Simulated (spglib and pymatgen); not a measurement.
Simulated powder pattern, Co Kα, λ = 1.79026 Å (kinematic, ideal powder, no thermal factors, no anomalous dispersion; the 14 strongest lines at most, above 1 %, up to 2θ = 90°):

```csv
2θ (°),I/Imax (%)
18.15,15
26.67,14
35.90,46
36.78,38
36.89,100
42.48,39
43.89,80
44.16,48
52.10,16
53.33,17
58.78,20
62.94,24
71.39,26
80.11,21
```

Problem. Which structure gives this pattern?
A) Ag2S, P2₁/m (No. 11), a = 4.2218 Å, b = 7.4048 Å, c = 4.2336 Å, α = γ = 90.00°, β = 111.80°
B) Sr2Si, Pnma (No. 62), a = 8.1075 Å, b = 5.1525 Å, c = 9.5940 Å, α = β = γ = 90.00°
C) SrAg2, Imma (No. 74), a = 4.7626 Å, b = 7.7625 Å, c = 8.3145 Å, α = β = γ = 90.00°
D) SrO, Fm-3m (No. 225), a = b = c = 5.1676 Å, α = β = γ = 90.00°

Solution. C, SrAg2, Imma (No. 74), a = 4.7626 Å, b = 7.7625 Å, c = 8.3145 Å, α = β = γ = 90.00°

Other candidates: SrO, DFT-relaxed, Materials Project mp-2472; Ag2S, DFT-relaxed, Materials Project mp-556225; Sr2Si, DFT-relaxed, Materials Project mp-1106.

Structure: Materials Project mp-30356, relaxed with DFT. (spglib and pymatgen; tolerance 0.01 Å.)
